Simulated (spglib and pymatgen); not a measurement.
```
CELL_PARAMETERS angstrom
     12.25044     0.00000     0.00000
      0.00000     7.57379     0.00000
      0.00000     0.00000    10.00449
ATOMIC_POSITIONS crystal
  Cs 0.68116 0.25000 0.33095
  Cs 0.31884 0.75000 0.66905
  Cs 0.81884 0.75000 0.83095
  Cs 0.18116 0.25000 0.16905
  Al 0.07195 0.25000 0.69401
  Al 0.92805 0.75000 0.30599
  Al 0.42805 0.75000 0.19401
  Al 0.57195 0.25000 0.80599
  Br 0.41682 0.50472 0.33135
  Br 0.58318 0.49528 0.66865
  Br 0.08318 0.49528 0.83135
  Br 0.91682 0.50472 0.16865
  Br 0.91682 0.99528 0.16865
  Br 0.08318 0.00472 0.83135
  Br 0.58318 0.00472 0.66865
  Br 0.41682 0.99528 0.33135
  Br 0.90896 0.25000 0.58048
  Br 0.09104 0.75000 0.41952
  Br 0.59104 0.75000 0.08048
  Br 0.40896 0.25000 0.91952
  Br 0.22050 0.25000 0.55293
  Br 0.77950 0.75000 0.44707
  Br 0.27950 0.75000 0.05293
  Br 0.72050 0.25000 0.94707
```

Task: Reduce this cell to its standard setting and name the space group.

Result: Orthorhombic, point group mmm, Pearson symbol oP24; the primitive cell holds 24 atoms. Sites, in one of the equivalent choices of origin:

Space group Pnma (No. 62); a = 12.250 Å, b = 7.574 Å, c = 10.004 Å, α = β = γ = 90.00°

```csv
atom,site,symmetry,x,y,z
Cs,4c,.m.,0.1812,0.2500,0.1690
Al,4c,.m.,0.0720,0.2500,0.6940
Br,8d,1,0.0832,0.0047,0.8314
Br,4c,.m.,0.0910,0.7500,0.4195
Br,4c,.m.,0.2205,0.2500,0.5529
```

The structure is the DFT-relaxed one (GGA, GGA+U or r2SCAN) of Materials Project entry mp-29103. (spglib and pymatgen; tolerance 0.01 Å.)
